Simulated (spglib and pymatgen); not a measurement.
```yaml
crystal:
  lattice:
    - [4.04133, 0.00000, 0.00000]
    - [0.00000, 4.04133, 0.00000]
    - [0.00000, 0.00000, 4.04133]
  atoms:
    - { symbol: Eu, position: [0.50000, 0.50000, 0.50000] }
    - { symbol: Mg, position: [0.00000, 0.00000, 0.00000] }
```

Question: Convert this structure to an XYZ file.

Answer: 
```xyz
2
Lattice="4.0413 0.0000 0.0000 0.0000 4.0413 0.0000 0.0000 0.0000 4.0413" Properties=species:S:1:pos:R:3 pbc="T T T"
Eu     2.0207     2.0207     2.0207
Mg     0.0000     0.0000     0.0000
```

Structure: Materials Project mp-21253, relaxed with DFT. Analysis: spglib and pymatgen, 0.01 Å.
